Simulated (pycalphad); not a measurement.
CALPHAD calculation (pycalphad, COST 507 light-alloy database (1999)), 1 atm. These are 1990s assessments: newer ones move some temperatures and phases. Amounts are mole fractions of atoms.

Problem. Give the equilibrium state of Al-5.12Zn-0.32Sn (at.%) at 502 °C.

Solution. FCC_A1, fraction 0.994, with 5.0 Zn, 0.09 Sn at.%; LIQUID, fraction 0.006, with 22.2 Zn, 40.0 Sn at.%.

Problem. Give the equilibrium state of Al-5.12Zn-0.32Sn (at.%) at 127 °C.

Solution. 
```
T = 400.00 K, P = 101325 Pa, N = 1 mol of atoms
G = -12087 J/mol, H = 2898 J/mol, S = 37.46 J/(mol K)  (SER reference)
chemical potentials (J/mol): Al -11788, Zn -17062, Sn -20924
phase             fraction      x(Al)      x(Zn)      x(Sn)
FCC_A1              0.9705     0.9743     0.0257   2.07e-06
HCP_ZN              0.0263     0.0020     0.9979   8.84e-05
BCT_A5              0.0032     0.0022     0.0038     0.9939
```

FCC_A1 is fcc; HCP_ZN is hcp (Zn); BCT_A5 is bct (Sn).
